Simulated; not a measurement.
# Lattice dynamics of AlSi2 (built on the sites of a database entry of ScSi2)

Aim: the phonons of AlSi2 (built on the sites of a database entry of ScSi2) at a cell relaxed beforehand at this level. After the zone centre comes a 2×2×4 q mesh on a 12×12×12 k mesh.

Calculated with an electronic-structure code; DFT RPBE, scalar-relativistic, plane waves, PAW.

The structure was built from a prototype and need not be the compound's stable phase.

### 1. The starting structure

It takes space group P6/mmm (No. 191, hexagonal). Conventional cell: a = 4.464 Å, b = 4.464 Å, c = 2.679 Å, α = 90.00°, β = 90.00°, γ = 120.00°. Nearest to Al lie 2 Al at 2.68 Å and 12 Si at 2.90 Å. Si has 5 Si at 2.58 to 2.68 Å and 6 Al at 2.90 Å nearest. Farther neighbours are not listed.

### 2. Linear response at the zone centre

The cell comes from relaxations at this level that are not shown. The zone centre comes first: it holds the modes that light can see, as far as symmetry allows. No field response is asked, since the mesh shows no gap.

input.yaml reads:

```yaml
crystal:
  lattice:
    - [4.4636803247, 0.0, 0.0]
    - [-2.2318401624, 3.8656605556, 0.0]
    - [0.0, 0.0, 2.6789809024]
  atoms:
    - { symbol: Al, position: [0.0, 0.0, 0.0] }
    - { symbol: Si, position: [0.3333333333, 0.6666666667, 0.5] }
    - { symbol: Si, position: [0.6666666667, 0.3333333333, 0.5] }
kpoints:
  mp_grid: { grid: [12, 12, 12] }
hamiltonian:
  xc: rpbe
scf:
  occupations: { method: methfessel_paxton, width: 0.15 }
output:
  eigenvalues: true
phonons:
  method: dfpt
```

Command:

```sh
dft run input.yaml --threads 4 --pin off --max-ram 7168MiB --backend cpu --events-out ev --progress --plain --runs-dir out
```

Numbers of over 12 decimals in the logs are rounded to 6 here.

The program printed:

```text
zone centre: on kpoints.mp_grid the ground state, and the responses unless they are solved on pairs of k-points, stand on 301 of the mesh's 1728 k-points, reduced under 4 symmetry operations, with k and −k counted as one. Each operation leaves every solved displacement unchanged or reverses it
Engine: dft, aarch64-unknown-linux-gnu
Pseudopotentials: kind: paw
Pseudopotential: Al, paw, valence charge 3, recommended cutoff 420 eV (normal), Al.paw
Pseudopotential: Si, paw, valence charge 4, recommended cutoff 420 eV (normal), Si.paw
Functional definition: RPBE
  parameter kappa = 0.804
  parameter beta = 0.066725
  exchange = rpbe_x(kappa = kappa, mu = beta*pi^2/3)
  correlation = pbe_c(beta = beta)
Crystal: 3 atoms, lattice volume = 46.226 Å³
Basis set: ecut = 420 eV, 927 PW (Γ), exchange–correlation on 60×60×36 points (8 copies of the dense FFT grid, shifted against one another)
Bands: 10, of which v1, the nominal top of the filled ones, is band 6 counted from 1 (5 counted from 0)
Symmetry: 24 space group operations
k-points: 301 of 1728 (irreducible under 4 space group operations, time reversal used)
Non-local potential: Al, projectors of the file, l = 0: 2, l = 1: 2, l = 2: 1
Non-local potential: Si, projectors of the file, l = 0: 2, l = 1: 2, l = 2: 2
PAW form: soft (Blöchl's): semilocal exchange-correlation on the pseudo side does not see the compensation charge
PAW frozen core: Al, regenerated for the run's functional, and the local potential with it (the file was generated under x = pbe(κ = 0.804, μ = 0.219515), c = pbe(β = 0.066725))
PAW frozen core: Si, regenerated for the run's functional, and the local potential with it (the file was generated under x = pbe(κ = 0.804, μ = 0.219515), c = pbe(β = 0.066725))
PAW one-centre angular grid: Al, 110 points (default); XC on 64 Gauss nodes
PAW one-centre angular grid: Si, 110 points (default); XC on 64 Gauss nodes
Initial density: superposition of atomic densities (neutral atoms: chi_scale 0, normalization atom), corrected by the library's trained network
Initial wavefunctions: pseudopotential atomic-orbital guess
Functional: x = rpbe, c = pbe(β = 0.066725)
SCF iter   1: F=—  HF=-1817.364065 eV  |F-HF|=—  |Δ(HF+E_count)|=         —  Δρ=3.29e-3  dr2=6.13e-3  ethr=1.77e-3  ⟨swp⟩=5.3  Hψ=21434  notcnv=0
preconditioner: auto → none  [metal: Δε(μ)=0.062 eV  Ē_g=8.815 eV  σ=0.150 eV  W_gap=0.33  n_scr=6 (ndim 8)  ℏωp=18.1 eV  f_vac=0.000  D(μ)=1.17/eV (n_scr^D=6)  sad-step TF]
SCF iter   2: F=—  HF=-1817.363473 eV  |F-HF|=—  |Δ(HF+E_count)|=   5.92e-4  S|Δr|=    0.00e0  Δρ=1.99e-3  dr2=2.25e-3  ethr=5.57e-5  ⟨swp⟩=1.0  Hψ=5418  notcnv=0
SCF iter   3: F=—  HF=-1817.362956 eV  |F-HF|=—  |Δ(HF+E_count)|=   5.17e-4  S|Δr|=    0.00e0  Δρ=1.05e-4  dr2=9.70e-6  ethr=2.05e-5  ⟨swp⟩=2.2  Hψ=4419  notcnv=0
SCF iter   4: F=—  HF=-1817.362952 eV  |F-HF|=—  |Δ(HF+E_count)|=   3.59e-6  S|Δr|=    0.00e0  Δρ=5.46e-5  dr2=3.75e-6  ethr=8.82e-8  ⟨swp⟩=2.0  Hψ=4496  notcnv=0
SCF iter   5: F=—  HF=-1817.362950 eV  |F-HF|=—  |Δ(HF+E_count)|=   2.02e-6  S|Δr|=    0.00e0  Δρ=6.18e-6  dr2=2.13e-8  ethr=3.41e-8  ⟨swp⟩=2.5  Hψ=4345  notcnv=0
SCF iter   6: F=—  HF=-1817.362952 eV  |F-HF|=—  |Δ(HF+E_count)|=   1.60e-6  S|Δr|=    0.00e0  Δρ=1.51e-6  dr2=7.03e-10  ethr=1.94e-10  ⟨swp⟩=2.3  Hψ=4579  notcnv=0
SCF iter   7: F=—  HF=-1817.362952 eV  |F-HF|=—  |Δ(HF+E_count)|=  1.16e-10  S|Δr|=    0.00e0  Δρ=1.97e-7  dr2=1.32e-11  ethr=6.40e-12  ⟨swp⟩=1.9  Hψ=4233  notcnv=0
SCF iter   8: F=-1817.362952 eV  HF=-1817.362952 eV  |F-HF|=2.27e-13  |Δ(HF+E_count)|=  1.82e-12  S|Δr|=    0.00e0  Δρ=1.11e-8  dr2=4.05e-14  ethr=1.00e-12  ⟨swp⟩=6.0  Hψ=11974  notcnv=0
SCF 1 converged in 8 iterations: F = -1817.362952 eV  dr2 = 4.05e-14
  greatest PAW one-centre occupation: 0.657 electrons in one spin orbital (limit 2), on the Si atom at site 2 (counted from 0), in its partial waves of l = 0
DFPT response loops at Γ: preconditioner auto → Kerker (q_TF=auto, 2.148 Å⁻¹) (partly filled bands, converged f_vac=0.000); β = 1.00, the filter's whole step (`scf.mixing.beta` (0.50) is not read by the response loops under this deck's `scf.mixing.preconditioner`; to damp them name `kerker` or `kerker_dos`, under which they read `scf.mixing.beta`, and type it under 1.00, their step now; both keys bind the ground state too); Broyden in place of MSR1
SCF converged after 8 iterations
Stability not checked: this state was not tested for a lower state beside it, because cold or Methfessel-Paxton smearing, or corrected tetrahedra, fill the levels in a way that the test cannot read (fill_not_monotonic; see scf.lower_state_search)
Free energy (F): -1817.362952 eV
Harris-Foulkes:  -1817.362952 eV  (|F-HF|=2.27e-13)
Internal energy: -1817.363403 eV  (E = F + TS)
E sigma→0 (E₀):  -1817.363065 eV
Entropy (-TS):   0.000451 eV (0.150 meV/atom)
Fermi energy:    9.525902 eV
--- Per-component energies (eV) ---
  E_band       = 47.150331
  E_kinetic    = 103.775340
  E_local      = 5.753627  (includes V_loc(G=0)·N_el)
  E_nonlocal   = 59.430685
  E_hartree    = 4.308201
  E_xc         = -151.486453
  E_vxc        = -123.644849  (∫ρ·V_xc dr)
  E_paw        = -1500.367289  (= ΣΔE_a)
  E_vpaw       = -6.780886  (= ΣTr[D̂ρ^β])
  E_aug_tail   = 0.000012  (compensation charges beyond the density's cutoff)
  E_ewald      = -338.712299
  E_core_change = -0.065228  (= ΣΔE_core)
  E_smearing   = 0.000451  (= −TS)
  E_closure    = 0.000000  (closes the sum)
  Σ components = -1817.362952   (vs F -1817.362952, Δ=0.00e0)
--- Band table (eV; the first three rows and the last of 301) ---
  k-point 0: bands = ["-3.7259", "4.7662", "5.4248", "5.4248", "6.5311", "6.5311", "7.1739", "14.9272", "16.6095", "20.7562"]
  k-point 1: bands = ["-3.5869", "4.9029", "5.5500", "5.5500", "6.6626", "6.6626", "7.3071", "12.7199", "18.9864", "19.5219"]
  k-point 2: bands = ["-3.1713", "5.3112", "5.9219", "5.9219", "7.0563", "7.0563", "7.6920", "10.0634", "17.3895", "19.3272"]
  k-point 300: bands = ["2.1624", "3.8656", "4.2050", "5.1795", "5.7342", "7.4886", "11.0795", "12.1033", "12.9114", "14.2774"]
--- Phonons (Γ-DFPT): 4 representative perturbations + reference, on 301 of 1728 k-points (Σ response iterations 12) ---
  k mesh reduced under 4 symmetry operations, with k and −k counted as one. Each operation leaves every solved displacement unchanged or reverses it
  ASR residual: 1.986e-4 → 0.000e0 eV/Å²; symmetrization residual: 1.592e-7 eV/Å²
  ASR residual per site (eV/Å²): 1.99e-4 4.97e-6 4.97e-6
  Γ frequencies (cm⁻¹): 0.00 0.00 0.00 46.76 142.27 187.93 187.93 279.87 279.87
  non-analytic LO–TO correction: not included (Born effective charges unavailable; polar crystals: no LO–TO splitting at Γ)
```

Elapsed: 14 s, on 4 threads of Arm Neoverse V1, shared host; peak memory 0.73 GiB.

Numbers from this step:

- volume per atom: 15.41 Å³
- gap on the k-mesh: 0 eV
- sum-rule residual before enforcement: 1.99e-4 eV/Å²
- point group: 6/mmm
- highest optical mode at the zone centre (no LO-TO term): 279.9 cm⁻¹
- lowest optical zone-centre mode: 46.76 cm⁻¹

Patterns of degenerate modes are one choice out of their space. The modes at Γ (shares of kinetic energy by element, %):

| mode | frequency (cm⁻¹) | symmetry | Al % | Si % |
| --- | --- | --- | --- | --- |
| 1 | 0.0 | acoustic | 32 | 68 |
| 2 | 0.0 | acoustic | 32 | 68 |
| 3 | 0.0 | acoustic | 32 | 68 |
| 4 | 46.8 | A2u | 68 | 32 |
| 5 | 142.3 | B1g | 0 | 100 |
| 6 | 187.9 | E1u | 68 | 32 |
| 7 | 187.9 | E1u | 68 | 32 |
| 8 | 279.9 | E2g | 0 | 100 |
| 9 | 279.9 | E2g | 0 | 100 |

Displacements in mode 4 (46.8 cm⁻¹), the largest set to 1:
```
Al1  0.00  0.00  1.00
Si2  0.00  0.00 -0.48
Si3  0.00  0.00 -0.48
```

Displacements in mode 9 (279.9 cm⁻¹), the largest set to 1:
```
Al1  0.00  0.00  0.00
Si2  1.00  0.17  0.00
Si3 -1.00 -0.17  0.00
```

Before it was imposed, the acoustic sum rule was missed by 2.0e-4 eV/Å². Small misses are needed for a sound result but don't prove that mesh and cutoff are converged. The lowest optical mode is real, 46.8 cm⁻¹.

### 3. Phonons on a q mesh

Stability and thermal properties need the whole zone. Linear response on a 2×2×4 q mesh gives force constants as far as a supercell of that size would.

Changes to input.yaml since step 2:

```diff
@@ -19 +19,9 @@
   method: dfpt
+  qmesh: [2, 2, 4]
+  temperatures: { t_max: 1000, t_step: 50 }
+  qpath:
+    path:
+      - [[0.0, 0.0, 0.0], [0.5, 0.0, 0.0], [0.33333333, 0.33333333, 0.0], [0.0, 0.0, 0.0], [0.0, 0.0, 0.5], [0.5, 0.0, 0.5], [0.33333333, 0.33333333, 0.5], [0.0, 0.0, 0.5]]
+      - [[0.5, 0.0, 0.5], [0.5, 0.0, 0.0]]
+      - [[0.33333333, 0.33333333, 0.5], [0.33333333, 0.33333333, 0.0]]
+    npoints: 10
```

The program printed:

```text
[...]
Crystal: 3 atoms, lattice volume = 46.226 Å³
Basis set: ecut = 420 eV, 927 PW (Γ), exchange–correlation on 60×60×36 points (8 copies of the dense FFT grid, shifted against one another)
Bands: 10, of which v1, the nominal top of the filled ones, is band 6 counted from 1 (5 counted from 0)
Symmetry: 24 space group operations
k-points: 133 of 1728
[...]
SCF iter   1: F=—  HF=-1817.364057 eV  |F-HF|=—  |Δ(HF+E_count)|=         —  Δρ=3.29e-3  dr2=6.13e-3  ethr=1.77e-3  ⟨swp⟩=5.3  Hψ=9442  notcnv=0
[...]
SCF iter   8: F=-1817.362952 eV  HF=-1817.362952 eV  |F-HF|=2.27e-13  |Δ(HF+E_count)|=  2.27e-13  S|Δr|=    0.00e0  Δρ=1.14e-8  dr2=4.03e-14  ethr=1.00e-12  ⟨swp⟩=5.8  Hψ=5286  notcnv=0
SCF 1 converged in 8 iterations: F = -1817.362952 eV  dr2 = 4.03e-14
[...]
phonons: the bands overlap, so this run is a metal and interpolates without the dipole-dipole term. If the crystal is really an insulator or semiconductor, its LO-TO splitting is missing
NSCF: frozen V_eff on 133 k-points
[...]
DFPT response loops at q = (0, 0, 0) (fractional): preconditioner auto → Kerker (q_TF=auto, 2.148 Å⁻¹) (partly filled bands, converged f_vac=0.000); β = 1.00, the filter's whole step (`scf.mixing.beta` (0.50) is not read by the response loops under this deck's `scf.mixing.preconditioner`; to damp them name `kerker` or `kerker_dos`, under which they read `scf.mixing.beta`, and type it under 1.00, their step now; both keys bind the ground state too); Broyden in place of MSR1
[...]
SCF converged after 8 iterations
[...]
Free energy (F): -1817.362952 eV
[...]
Internal energy: -1817.363403 eV  (E = F + TS)
E sigma→0 (E₀):  -1817.363065 eV
Entropy (-TS):   0.000451 eV (0.150 meV/atom)
Fermi energy:    9.525902 eV
[...]
--- Band table (eV; the first three rows and the last of 133) ---
[...]
--- Phonons (Γ-DFPT): 4 representative perturbations + reference (Σ response iterations 12) ---
  ASR residual: 1.981e-4 → 0.000e0 eV/Å²; symmetrization residual: 1.487e-7 eV/Å²
  ASR residual per site (eV/Å²): 1.98e-4 4.02e-6 4.02e-6
  Γ frequencies (cm⁻¹): 0.00 0.00 0.00 46.76 142.27 187.93 187.93 279.87 279.87
--- Phonons (arbitrary-q DFPT): 6 irreducible q on the 2×2×4 mesh ---
  q = [0.0000, 0.0000, 0.0000] (star 1, of the zone-centre solve; hermiticity 6.41e-8, symmetrization 3.56e-11): -0.00 0.00 0.00 46.76 142.27 187.93 187.93 279.87 279.87
  q = [0.0000, 0.0000, 0.2500] (star 2, 4 solved perturbations in 1488 linear systems a pass and spin channel, the states on 516 of 1728 k-point pairs; hermiticity 5.34e-8, symmetrization 3.87e-11): 53.45 53.45 163.47 195.66 196.06 196.06 256.38 270.33 270.33
[...]
q = [0.0000, -0.5000, 0.0000] (star 3, 6 solved perturbations on 301 of 1728 k-point pairs; hermiticity 4.30e-8, symmetrization 8.54e-11): -35.43 60.75 66.91 98.83 117.80 127.42 206.48 231.34 288.02
[...]
sum rule: each row above includes the acoustic sum rule's correction from the zone centre's row sums; it moved no ω² by more than (1.41 cm⁻¹)²
  mesh force constants: q→R imaginary residual 7.69e-18; ASR residual 1.981e-4 → 0.000e0 eV/Å²; symmetrization residual 2.220e-15 eV/Å²
  interpolated dispersion: 93 rows × 9 modes
  density of states and harmonic sums: on the 16×16×24 q-mesh, interpolated from the force constants of a 2×2×4 supercell (no non-analytic term)
  largest difference from the sums on the solved wave vectors: F 1.05e-1 eV, S 1.40e-4 and C_V 3.56e-5 eV/K
  zero-point energy: 0.092445 eV/cell   skipped modes (ω ≤ 0): 112, of them read as no rigid motion or as one in doubt: 109 (2.176e-1 modes/cell left out, lowest -141.60 cm⁻¹)   left out of the sums: 2.42e-2 of the cell's modes: C_V's classical limit lies that fraction below 3 k_B per atom; for a crystal, a wire or a layer, F and S can be off by more, and a phonons.interpolated_qmesh denser along its periods is the remedy for the sampling
```

It took 90 s on 4 threads; peak memory 0.84 GiB.

This step gave:

- sum-rule residual before enforcement: 1.98e-4 eV/Å²
- lowest frequency on the path: -141.6 cm⁻¹
- highest frequency on the path or at a solved wavevector: 373.9 cm⁻¹
- lowest mode on the q mesh (acoustic modes at Γ apart): -141.6 cm⁻¹

Frequencies (cm⁻¹) solved at each irreducible wavevector; negative means imaginary. Frequencies by wavevector, by row:

```
q in reciprocal lattice units  star  mode 1  mode 2  mode 3  mode 4  mode 5  mode 6  mode 7  mode 8  mode 9
                        0 0 0     1       0       0       0    46.8   142.3   187.9   187.9   279.9   279.9
                     0 0 0.25     2    53.5    53.5   163.5   195.7   196.1   196.1   256.4   270.3   270.3
                     0 0 -0.5     1  -141.6      82      82   171.5   171.5   227.8   275.2   275.2   364.7
                     0 -0.5 0     3   -35.4    60.8    66.9    98.8   117.8   127.4   206.5   231.3     288
                  0 -0.5 0.25     6    72.7   103.3   119.2   123.5   168.6   205.8   226.4   271.8   272.6
                  0 -0.5 -0.5     3   -56.2      91   143.9   147.3     149   159.6   223.9   250.4   371.1
```

Interpolated from a 2×2×4 q mesh, rough between the solved points. The phonon branches at the labelled points (cm⁻¹):

| point | branch 1 | branch 2 | branch 3 | branch 4 | branch 5 | branch 6 | branch 7 | branch 8 | branch 9 |
| --- | --- | --- | --- | --- | --- | --- | --- | --- | --- |
| Γ | 0 | 0 | 0 | 47 | 142 | 188 | 188 | 280 | 280 |
| halfway | -23 | 41 | 74 | 121 | 137 | 145 | 154 | 268 | 286 |
| M | -35 | 61 | 67 | 99 | 118 | 127 | 206 | 231 | 288 |
| halfway | -30 | -20 | 83 | 103 | 107 | 123 | 215 | 236 | 282 |
| K | -54 | -25 | 92 | 92 | 113 | 113 | 232 | 232 | 275 |
| halfway | -25 | 37 | 80 | 130 | 134 | 137 | 149 | 266 | 284 |
| Γ | 0 | 0 | 0 | 47 | 142 | 188 | 188 | 280 | 280 |
| halfway | 54 | 54 | 164 | 196 | 196 | 196 | 256 | 270 | 270 |
| A | -142 | 82 | 82 | 172 | 172 | 228 | 275 | 275 | 365 |
| halfway | -55 | 72 | 87 | 139 | 158 | 231 | 235 | 263 | 368 |
| L | -56 | 91 | 144 | 147 | 149 | 160 | 224 | 250 | 371 |
| halfway | -45 | 67 | 126 | 159 | 162 | 178 | 220 | 232 | 373 |
| H | 21 | 21 | 114 | 176 | 176 | 201 | 205 | 205 | 374 |
| halfway | 21 | 43 | 110 | 136 | 150 | 229 | 230 | 254 | 369 |
| A | -142 | 82 | 82 | 172 | 172 | 228 | 275 | 275 | 365 |
| jump to L | -56 | 91 | 144 | 147 | 149 | 160 | 224 | 250 | 371 |
| halfway | 73 | 103 | 119 | 124 | 169 | 206 | 226 | 272 | 273 |
| M | -35 | 61 | 67 | 99 | 118 | 127 | 206 | 231 | 288 |
| jump to H | 21 | 21 | 114 | 176 | 176 | 201 | 205 | 205 | 374 |
| halfway | 71 | 81 | 81 | 163 | 163 | 220 | 233 | 233 | 287 |
| K | -54 | -25 | 92 | 92 | 113 | 113 | 232 | 232 | 275 |

The phonon branches as a text plot (rows in cm⁻¹):

```
    363 |                       *******************      **
    342 |                      *                           *
    320 |                     *
    299 |                    *                     *
    277 |**************************           ***   *****   *****
    256 |   **     ***      *     *****      *** ***
    234 |     *****             *********   *************  ******
    213 |     *** **          **    *  ******      **********
    191 |*   *          ********     *  ****         *       *
    170 | **        * **  ****  ***   ******  *********  **** *
    148 |****        *****        ******   ****  **   **     **
    127 |   **********    *         ** ** ****     **** *      **
    105 |  *  ******       *  *     *    *   *     *********   *
     84 | * ** **** ***         ********      *****  ***    *****
     62 | ** **       ** ** ****  **    *     *    ** ***  **
     41 |* **  *    **  ****             *****           **  *  *
     19 |**           ** *                  **                *
     -2 |**           ***                *
    -23 |  ***  ******                    **      *
    -45 |     ** ***           *   *** **        *      *      **
    -66 |                             *
    -88 |
   -109 |                         *           *
   -131 |                       **             **
         Γ    M   K     Γ       A     L  H     A|L     M|H      K
```

[end of part 1 of 2]

[Logs are printed without paths, hosts, clocks, repeated set-up lines and the standing remarks that a program may print on its own settings, such as how far it seeks lower states.]

[Hosts, paths, dates, database ids (printed as entryN), source tags and the programs' standing remarks are cut or masked in the printed files.]
